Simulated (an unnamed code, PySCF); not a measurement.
Reaction (SMILES): C=C1CC1 + 5 [H][H] (H2) → 4 C (CH4)
Structures are relaxed separately at B3LYP-D3(BJ)/def2-TZVP in the unnamed code.

Property: energy of full hydrogenation (enthalpy at 298 K, with B3LYP-D3(BJ) rigid-rotor harmonic-oscillator terms from PySCF), in kJ/mol. Cores are frozen in the correlated levels unless marked. No spin-orbit coupling. No relativistic terms. Basis-set limits of correlation are two-point, X^-3; Hartree-Fock from the larger set. The bracket is a focal-point correction in the basis named.

Level to compare with: RI-MP2/CBS(cc-pVTZ,cc-pVQZ)+[CCSD(T)-MP2]/cc-pVTZ (unnamed code), -494.0 kJ/mol. It is a level with limits of its own, and the differences hold the functionals' basis error too.

Q: Rank these functionals by how close they come to RI-MP2/CBS(cc-pVTZ,cc-pVQZ)+[CCSD(T)-MP2]/cc-pVTZ, closest first: PBE0/def2-TZVPD (unnamed code); wB97X-V/def2-TZVPD (unnamed code); revPBE/def2-TZVPD (unnamed code).

A: wB97X-V/def2-TZVPD (range-separated hybrid with VV10, -499.6 kJ/mol, difference -5.6), PBE0/def2-TZVPD (global hybrid, -508.8 kJ/mol, difference -14.8), revPBE/def2-TZVPD (GGA, -461.4 kJ/mol, difference 32.6)
